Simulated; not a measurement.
Seven cases of bond dissociation energy with Al to Br (electronic energies, kcal/mol); geometries: B3LYP-D3(BJ)/def2-TZVP. The cases were drawn at random from those of this class that have a high level and all functionals, leaving out states under which another spin lies or may lie. Left out are anions, K, Ca, elements past Kr, ionisation of Li, Na and Mg, pi-pi* triplets of linear molecules and other triplets made from a closed-shell parent. Runs that doubt their state, and full CI more than 15 mEh from coupled cluster, are set aside; a case stays where another high level and all functionals remain. AFQMC serves as high level only in triple zeta or larger, with a steady walk, a bar under 0.8 kcal/mol and agreement with other high levels or trials where they ran; where none ran, an unstable determinant or (outside 3d species) a high T1 diagnostic also bars it, so strongly correlated cases are thinned. No case was kept or dropped by the size of a functional's miss. High levels with a bar over 0.5 kcal/mol are left out too, and the seventh case lies inside the range of the six. Affinities count positive where energy is released, gaps as the second state minus the first. PBE is by the program in def2-TZVPD. High levels: P = CCSD(T)/CBS(cc-pV(Q+d)Z,cc-pV(5+d)Z) + [CCSDT(Q) - CCSD(T)]/cc-pV(D+d)Z + core + X2C; Q = CCSD(T)/CBS(cc-pV(Q+d)Z,cc-pV(5+d)Z) + [CCSDT(Q) - CCSD(T)]/cc-pV(T+d)Z + core + X2C; R = CCSD(T)/CBS(cc-pV(T+d)Z,cc-pV(Q+d)Z) + [CCSDT(Q) - CCSD(T)]/cc-pV(D+d)Z + core + X2C. Radicals and triplets start from unrestricted determinants; spin-orbit coupling is neglected. CBS(X,Y): correlation extrapolated as X^-3, Hartree-Fock from the larger set (Q,5: extrapolated as (X+1)exp(-9√X)). A bracket is a step between two methods taken in the basis named. Functionals run without relativity, which enters their misses. '+ core + X2C': CCSD(T) terms for core correlation (cc-pwCVTZ, 1s frozen past Ne) and scalar relativity (cc-pVTZ-DK). Where a partner has so few electrons that a lower coupled-cluster level is exact, that level stands in. The restricted determinant of C2H2Cl2 (C=C(Cl)Cl, singlet) is unstable towards broken spin symmetry in at least one set run. The UHF reference of C2H2Cl (C=[C]Cl, doublet) is spin-contaminated (<S^2> up to 0.21 over the pure value in the sets run).

```json
[
 {"case": "C2H4Cl2 (1,1-dichloroethane, SMILES ClC(Cl)C) → C2H4Cl (SMILES C[CH]Cl, doublet) + Cl (doublet)", "PBE": "81.2", "level": "R", "high level": "83.0"},
 {"case": "C2H2Cl2 (SMILES C=C(Cl)Cl) → C2H2Cl (SMILES C=[C]Cl, doublet) + Cl (doublet)", "PBE": "92.0", "level": "R", "high level": "92.7"},
 {"case": "CHCl3 (chloroform, SMILES ClC(Cl)Cl) → CHCl2 (SMILES Cl[CH]Cl, doublet) + Cl (doublet)", "PBE": "75.6", "level": "P", "high level": "77.2"},
 {"case": "CH2ClF (SMILES FCCl) → F (doublet) + CH2Cl (SMILES [CH2]Cl, doublet)", "PBE": "116.6", "level": "P", "high level": "113.9"},
 {"case": "CH3Cl (chloromethane, SMILES CCl) → CH3 (SMILES [CH3], doublet) + Cl (doublet)", "PBE": "90.2", "level": "Q", "high level": "88.3"},
 {"case": "C2H6S (ethanethiol, SMILES CCS) → C2H5S (SMILES CC[S], doublet) + H (doublet)", "PBE": "88.1", "level": "R", "high level": "92.2"},
 {"case": "C2H4Cl2 (SMILES ClC(Cl)C) → CH3 (SMILES [CH3], doublet) + CHCl2 (SMILES Cl[CH]Cl, doublet)", "PBE": "89.2", "level": "R", "high level": "withheld"}
]
```

### Question
Fit a straight line from PBE to the high level over the first six rows by least squares, predict the seventh, and compare with the calculation.

### Answer
Means: PBE 90.62, high level 91.22. Sxx = 997.728, Sxy = 878.038, slope 0.8800, intercept +11.47 kcal/mol; residual standard deviation 2.1 kcal/mol. Seventh row: 0.8800·(89.2) +11.47 = 90.0 kcal/mol. The calculation gave 94.7 kcal/mol: the line differs from it by -4.7, PBE itself by -5.5.
